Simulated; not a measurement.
Related cells compared by their density of states at the Fermi level.

Cell A: a sheet of composition Re2 laid out as a (0001) plane of Re (hcp, P6₃/mmc), 2 atoms, hexagonal cell of 2.78 Å (6.7 Å²), symmetry P-3m1, 2.0 Å thick under 16 Å of vacuum, in-plane vectors held at the crystal's; planes from bottom to top: Re × 2; all atoms within 0.5 Å of the crystal's sites, so no reconstruction; a model cell; spin state with PBE: run without spin, k-point mesh 19×19×1.
```
Re
1.0
    2.77647     0.00000     0.00000
    1.38824     2.40449     0.00000
    0.00000     0.00000    18.23650
Re
2
Cartesian
  2.77647   1.60300   8.09681
  0.00000   0.00000  10.13968
```

Cell B: a slab of Re (hcp, P6₃/mmc) cut along (0001), 4 atoms, hexagonal cell of 2.78 Å (6.7 Å²), symmetry P-3m1, 6.5 Å thick under 16 Å of vacuum, in-plane vectors held at the crystal's; planes from bottom to top: Re × 4; all atoms within 0.5 Å of the crystal's sites, so no reconstruction; spin state with PBE: run without spin, k-point mesh 19×19×1.
```
Re
1.0
    2.77647     0.00000     0.00000
    1.38824     2.40449     0.00000
    0.00000     0.00000    22.70950
Re
4
Direct
  0.66667   0.66667   0.35609
  0.00000   0.00000   0.44850
  0.66667   0.66667   0.55150
  0.00000   0.00000   0.64391
```

Cell C: a slab of Re (hcp, P6₃/mmc) cut along (0001), 8 atoms, hexagonal cell of 2.78 Å (6.7 Å²), symmetry P-3m1, 15.5 Å thick under 16 Å of vacuum, in-plane vectors held at the crystal's; planes from bottom to top: Re × 8; all atoms within 0.5 Å of the crystal's sites, so no reconstruction; spin state with PBE: run without spin, k-point mesh 19×19×1.
```yaml
crystal:
  lattice:
    - [2.77647, 0.00000, 0.00000]
    - [1.38824, 2.40449, 0.00000]
    - [0.00000, 0.00000, 31.65549]
  atoms:
    - { symbol: Re, position: [0.66667, 0.66667, 0.25504] }
    - { symbol: Re, position: [0.00000, 0.00000, 0.32153] }
    - { symbol: Re, position: [0.66667, 0.66667, 0.39477] }
    - { symbol: Re, position: [0.00000, 0.00000, 0.46358] }
    - { symbol: Re, position: [0.66667, 0.66667, 0.53642] }
    - { symbol: Re, position: [0.00000, 0.00000, 0.60523] }
    - { symbol: Re, position: [0.66667, 0.66667, 0.67847] }
    - { symbol: Re, position: [0.00000, 0.00000, 0.74496] }
```

Cell D: a slab of Re (hcp, P6₃/mmc) cut along (0001), 16 atoms, hexagonal cell of 2.78 Å (6.7 Å²), symmetry P-3m1, 33.4 Å thick under 16 Å of vacuum, in-plane vectors held at the crystal's; planes from bottom to top: Re × 16; all atoms within 0.5 Å of the crystal's sites, so no reconstruction; spin state with PBE: run without spin, k-point mesh 19×19×1.
```yaml
crystal:
  lattice:
    - [2.77647, 0.00000, 0.00000]
    - [1.38824, 2.40449, 0.00000]
    - [0.00000, 0.00000, 49.54749]
  atoms:
    - { symbol: Re, position: [0.66667, 0.66667, 0.16250] }
    - { symbol: Re, position: [0.00000, 0.00000, 0.20506] }
    - { symbol: Re, position: [0.66667, 0.66667, 0.25173] }
    - { symbol: Re, position: [0.00000, 0.00000, 0.29597] }
    - { symbol: Re, position: [0.66667, 0.66667, 0.34201] }
    - { symbol: Re, position: [0.00000, 0.00000, 0.38670] }
    - { symbol: Re, position: [0.66667, 0.66667, 0.43237] }
    - { symbol: Re, position: [0.00000, 0.00000, 0.47721] }
    - { symbol: Re, position: [0.66667, 0.66667, 0.52279] }
    - { symbol: Re, position: [0.00000, 0.00000, 0.56763] }
    - { symbol: Re, position: [0.66667, 0.66667, 0.61330] }
    - { symbol: Re, position: [0.00000, 0.00000, 0.65799] }
    - { symbol: Re, position: [0.66667, 0.66667, 0.70403] }
    - { symbol: Re, position: [0.00000, 0.00000, 0.74827] }
    - { symbol: Re, position: [0.66667, 0.66667, 0.79494] }
    - { symbol: Re, position: [0.00000, 0.00000, 0.83750] }
```

Cell E: Re (hcp, P6₃/mmc), 2 atoms in the cell, a perfect crystal on lattice vectors that match the other cells'; spin state with PBE: run without spin, k-point mesh 19×19×10 on the run's own vectors.

Plane-wave PAW calculations with the program, its default PAW set, cutoff 420 eV. The structures are at rest with PBE, within the held lattices. Neutral cells; Fermi-Dirac smearing of at most 0.10 eV in the solids, energies taken to zero width. The structures are the rest points that the relaxations reached, not proven lowest. Spin-orbit coupling is left out. Values are for these cell sizes. A dispersion term ran beside these levels; it doesn't touch the electrons. Both spins, broadened by a Gaussian of 0.2 eV on the run's mesh.

Q: Give the density of states at the Fermi level (states/eV per atom) at the level PBE, cell by cell.

A: 
```tsv
system	PBE
A	0.92
B	0.72
C	0.76
D	0.81
E	0.85
```

With PBE the value is lowest for B and highest for A.
